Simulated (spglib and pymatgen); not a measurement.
**BSe₂: a form to analyse**

BSe2: monoclinic, a = 7.4223 Å, b = 11.2569 Å, c = 8.4157 Å, α = 90.00°, β = 117.83°, γ = 90.00°.

Compute d for (-1 2 3) and (-1 3 0) and their interplanar angle.

d(-1 2 3) = 2.501 Å, d(-1 3 0) = 3.258 Å, angle between normals 70.1°; both lie in the zone [-9 -3 -1].

Compute d for (3 0 -1) and (-1 3 2) and their interplanar angle.

d(3 0 -1) = 2.428 Å, d(-1 3 2) = 2.793 Å, angle between normals 105.3°; both lie in the zone [3 -5 9].

Give the spacings of the planes (211) and (1 1 -1) and the angle between them.

d(211) = 2.524 Å, d(1 1 -1) = 5.769 Å, angle between normals 67.1°; both lie in the zone [-2 3 1].

Coordinates from mp-1214789 of the Materials Project (computed, not measured). (spglib and pymatgen; tolerance 0.01 Å.)
